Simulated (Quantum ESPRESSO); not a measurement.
**A self-consistent single point of Yb (Fm-3m, 1 atom in the cell) with Quantum ESPRESSO**

Computed with PBE, SSSP 1.1.2 precision (PBE) pseudopotentials (plane waves; Quantum ESPRESSO).

The input file:

```fortran
&control
   calculation = 'scf'
   prefix = 'scf'
   outdir = './tmp'
   pseudo_dir = './'
   tprnfor = .true.
   tstress = .true.
/
&system
   ibrav = 2
   celldm(1) = 10.407477659
   nat = 1
   ntyp = 1
   ecutwfc = 65
   ecutrho = 520
   occupations = 'smearing'
   smearing = 'fd'
   degauss = 0.0073499
/
&electrons
   conv_thr = 1.0d-10
/
ATOMIC_SPECIES
Yb   173.0540  Yb.GGA-PBE-paw-v1.0.UPF
ATOMIC_POSITIONS crystal
Yb    0.000000000    0.000000000    0.000000000
K_POINTS automatic
5 5 5  0 0 0
```

Log, with long lists cut:

```
     G-vector sticks info
     --------------------
     sticks:   dense  smooth     PW     G-vecs:    dense   smooth      PW
     Sum        1945     955    295                56377    19891    3215

     bravais-lattice index     =            2
     lattice parameter (alat)  =      10.4075  a.u.
     unit-cell volume          =     281.8230 (a.u.)^3
     number of atoms/cell      =            1
     number of atomic types    =            1
     number of electrons       =        24.00
     number of Kohn-Sham states=           16
     kinetic-energy cutoff     =      65.0000  Ry
     charge density cutoff     =     520.0000  Ry
     scf convergence threshold =      1.0E-10
     mixing beta               =       0.7000
     number of iterations used =            8  plain     mixing
     Exchange-correlation= SLA PW PBX PBC
                           (   1   4   3   4   0   0   0)

     crystal axes: (cart. coord. in units of alat)
               a(1) = (  -0.500000   0.000000   0.500000 )
               a(2) = (   0.000000   0.500000   0.500000 )
               a(3) = (  -0.500000   0.500000   0.000000 )

     reciprocal axes: (cart. coord. in units 2 pi/alat)
               b(1) = ( -1.000000 -1.000000  1.000000 )
               b(2) = (  1.000000  1.000000  1.000000 )
               b(3) = ( -1.000000  1.000000 -1.000000 )

     ./Yb.GGA-PBE-paw-v1.0.UPF
     Pseudo is Projector augmented-wave + core cor, Zval = 24.0
     Shape of augmentation charge: BESSEL
     Using radial grid of 1117 points,  8 beta functions with:
     Q(r) pseudized with 0 coefficients

     atomic species   valence    mass     pseudopotential
     Yb               24.00   173.05400     Yb( 1.00)

     48 Sym. Ops., with inversion, found

   Cartesian axes

     site n.     atom                  positions (alat units)
         1        Yb     tau(   1) = (   0.0000000   0.0000000   0.0000000  )

     number of k points=    10  Fermi-Dirac smearing, width (Ry)=  0.0073
                       cart. coord. in units 2pi/alat
        k(    1) = (   0.0000000   0.0000000   0.0000000), wk =   0.0160000
        k(    2) = (  -0.2000000   0.2000000  -0.2000000), wk =   0.1280000
        k(    3) = (  -0.4000000   0.4000000  -0.4000000), wk =   0.1280000
   [... 7 lines left out ...]

     Dense  grid:    56377 G-vectors     FFT dimensions: (  54,  54,  54)

     Smooth grid:    19891 G-vectors     FFT dimensions: (  40,  40,  40)

     Initial potential from superposition of free atoms

     starting charge      23.9960, renormalised to      24.0000

     Self-consistent Calculation

     iteration #  1     ecut=    65.00 Ry     beta= 0.70
     Davidson diagonalization with overlap
     ethr =  1.00E-02,  avg # of iterations =  3.0

     total energy              =   -1010.69586322 Ry
     estimated scf accuracy    <       0.33484791 Ry

     iteration #  2     ecut=    65.00 Ry     beta= 0.70
     Davidson diagonalization with overlap
     ethr =  1.40E-03,  avg # of iterations = 10.8

     total energy              =   -1005.90590269 Ry
     estimated scf accuracy    <      50.76727248 Ry

     iteration #  3     ecut=    65.00 Ry     beta= 0.70
     Davidson diagonalization with overlap
     ethr =  1.40E-03,  avg # of iterations =  4.8

     total energy              =   -1011.14006076 Ry
     estimated scf accuracy    <       0.19364700 Ry

   [... 38 blocks of this kind left out ...]

     iteration # 42     ecut=    65.00 Ry     beta= 0.70
     Davidson diagonalization with overlap
     ethr =  2.42E-12,  avg # of iterations =  3.7

     total energy              =   -1011.10448735 Ry
     estimated scf accuracy    <          6.4E-09 Ry

     iteration # 43     ecut=    65.00 Ry     beta= 0.70
     Davidson diagonalization with overlap
     ethr =  2.42E-12,  avg # of iterations =  2.0

     End of self-consistent calculation

          k = 0.0000 0.0000 0.0000 (  2445 PWs)   bands (ev):

   -42.7750 -14.9653 -14.9653 -14.9653   4.6108   8.8988   8.9676   8.9676
     8.9676   9.0408   9.0408   9.0408  12.0796  12.0796  12.0796  13.8652

          k =-0.2000 0.2000-0.2000 (  2520 PWs)   bands (ev):

   -42.7724 -15.0335 -14.9749 -14.9749   5.3799   8.9093   8.9573   8.9824
     8.9824   9.0107   9.0107   9.0418  11.2159  12.3106  12.3106  13.6977

   [... 8 blocks of this kind left out ...]

     the Fermi energy is     9.4674 ev

!    total energy              =   -1011.10448735 Ry
     estimated scf accuracy    <          7.4E-11 Ry
     smearing contrib. (-TS)   =      -0.00741686 Ry
     internal energy E=F+TS    =   -1011.09707049 Ry

     The total energy is F=E-TS. E is the sum of the following terms:
     one-electron contribution =    -418.34635960 Ry
     hartree contribution      =     183.15786331 Ry
     xc contribution           =     -38.03612753 Ry
     ewald contribution        =    -253.74837604 Ry
     one-center paw contrib.   =    -484.12407062 Ry

     convergence has been achieved in  43 iterations

     Forces acting on atoms (cartesian axes, Ry/au):

     atom    1 type  1   force =     0.00000000    0.00000000    0.00000000

     Total force =     0.000000     Total SCF correction =     0.000000

          total   stress  (Ry/bohr**3)                   (kbar)     P=      -27.49
  -0.00018690   0.00000000   0.00000000          -27.49        0.00        0.00
   0.00000000  -0.00018690  -0.00000000            0.00      -27.49       -0.00
   0.00000000  -0.00000000  -0.00018690            0.00       -0.00      -27.49

   JOB DONE.
```

The run converged in 43 iterations.

The starting cell has typed, rounded lattice constants, without a prior relaxation at this level. Its lattice was rescaled by up to half a per cent. Spin polarisation is off.

Cost on one core of a shared machine: roughly 3 min.
